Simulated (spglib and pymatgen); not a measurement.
The cell below is in an arbitrary setting: basis, origin, orientation and order of atoms are not standard.

```cif
data_Li2Mo2O14P4
_chemical_formula_sum 'Li2 Mo2 O14 P4'
_space_group_name_H-M_alt 'P 1'
_space_group_IT_number 1
_cell_length_a 9.94828
_cell_length_b 11.17913
_cell_length_c 7.14542
_cell_angle_alpha 129.730
_cell_angle_beta 99.290
_cell_angle_gamma 39.842
loop_
_space_group_symop_operation_xyz
  'x, y, z'
loop_
_atom_site_label
_atom_site_type_symbol
_atom_site_fract_x
_atom_site_fract_y
_atom_site_fract_z
_atom_site_occupancy
Li1 Li 0.71711 0.26121 0.99903 1
Li2 Li 0.34611 0.13221 0.53563 1
Mo1 Mo 0.74071 0.59191 0.38753 1
Mo2 Mo 0.32251 0.51011 0.85573 1
O1 O 0.14011 0.26061 0.25253 1
O2 O 0.13251 0.52051 0.00003 1
O3 O 0.29391 0.70651 0.26813 1
O4 O 0.67301 0.45681 0.40903 1
O5 O 0.12261 0.54971 0.38273 1
O6 O 0.48841 0.52351 0.73443 1
O7 O 0.39021 0.23961 0.42863 1
O8 O 0.73801 0.05811 0.62563 1
O9 O 0.76931 0.73111 0.31073 1
O10 O 0.92311 0.97761 0.12693 1
O11 O 0.57481 0.93711 0.86743 1
O12 O 0.93071 0.22231 0.88403 1
O13 O 0.94061 0.23171 0.53993 1
O14 O 0.32521 0.97091 0.54463 1
P1 P 0.93431 0.71981 0.32413 1
P2 P 0.31581 0.23011 0.21973 1
P3 P 0.12891 0.02521 0.56213 1
P4 P 0.74741 0.29851 0.45013 1
```

Problem. Find the space group, the conventional cell and the occupied Wyckoff positions.

Solution. Monoclinic, point group 2, Pearson symbol mP22; the primitive cell holds 22 atoms. Sites, in one of the equivalent choices of origin:

Space group P2₁ (No. 4); a = 5.005 Å, b = 8.597 Å, c = 7.145 Å, α = 90.00°, β = 108.71°, γ = 90.00°

```csv
atom,site,symmetry,x,y,z
Li,2a,1,0.3145,0.6442,0.3328
Mo,2a,1,0.2909,0.9985,0.2750
P,2a,1,0.7158,0.2118,0.0810
P,2a,1,0.0973,0.3200,0.4663
O,2a,1,0.2936,0.4620,0.5031
O,2a,1,0.9090,0.3382,0.2376
O,2a,1,0.2623,0.1663,0.4910
O,2a,1,0.4568,0.1778,0.1403
O,2a,1,0.1009,0.8189,0.4089
O,2a,1,0.8915,0.0666,0.0787
O,2a,1,0.3586,0.7957,0.1184
```

Coordinates from mp-18987 of the Materials Project (computed, not measured). (spglib and pymatgen; tolerance 0.01 Å.)
